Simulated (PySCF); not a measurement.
Gas-phase reaction: H + 2 BF₂OH ⇌ BF₃.H₂O + BH + FO

Energies from PySCF, thermal terms from the rigid-rotor harmonic-oscillator model, ideal gas at 1 bar. † marks an energy on the PBE0/def2-TZVP geometry and frequencies; other levels use their own. CCSD(T) freezes the core. Open shells (unrestricted): H (multiplicity 2), FO (multiplicity 2); the rest are closed-shell singlets. Spin-orbit splitting is ignored; it lowers the true energy and changes the entropy of FO. B3LYP is the form with VWN-RPA correlation. Adducts (BF₃.H₂O) have no counterpoise correction, and HF, PBE, BLYP, B3LYP and PBE0 lack dispersion. BF₂OH, BF₃.H₂O: computed as isolated molecules; such fragments, hydroxides, amides, oligomers or adducts are transient or little studied in the gas. CCSD(T) isn't extrapolated to the basis-set limit.

PBE0/def2-TZVP gives ΔH°(298 K) = 1130 kJ.

Task: What do ωB97X-V/def2-TZVP†, B3LYP/def2-TZVP†, CCSD(T)/def2-TZVPP† give?

Result: ωB97X-V/def2-TZVP†: 1104 kJ; B3LYP/def2-TZVP†: 1107 kJ; CCSD(T)/def2-TZVPP†: 1097 kJ. For scale, ΔH°(298 K) is 1130 kJ at this level, 1113 kJ at ωB97M-V/def2-TZVP†, and runs from 1080 to 1209 kJ over the 19 levels computed († marks an energy on the PBE0/def2-TZVP geometry).
